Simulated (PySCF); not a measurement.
Gas-phase reaction: 2 WO2Cl2 + 4 ClO → 2 WOCl4 + 3 O2

Computed with PySCF and rigid-rotor harmonic-oscillator thermochemistry at 1 bar. † marks an energy on the PBE0/def2-TZVP geometry and frequencies. Open shells (unrestricted): ClO (multiplicity 2), O2 (multiplicity 3); the rest are closed-shell singlets. Spin-orbit splitting is ignored; it lowers the true energy and changes the entropy of ClO. B3LYP is the form with VWN-RPA correlation. W: scalar-relativistic def2 core potential, no spin-orbit coupling.

B3LYP/def2-TZVP† gives ΔH°(298 K) = -335 kJ.

Q: What do ωB97X-V/def2-TZVP†, BLYP/def2-TZVP†, PBE0/def2-QZVP† give?

A: ωB97X-V/def2-TZVP†: -400 kJ; BLYP/def2-TZVP†: -294 kJ; PBE0/def2-QZVP†: -387 kJ. For scale, ΔH°(298 K) is -335 kJ at this level, -386 kJ at ωB97M-V/def2-TZVP†, and runs from -562 to -208 kJ over the 13 levels computed.
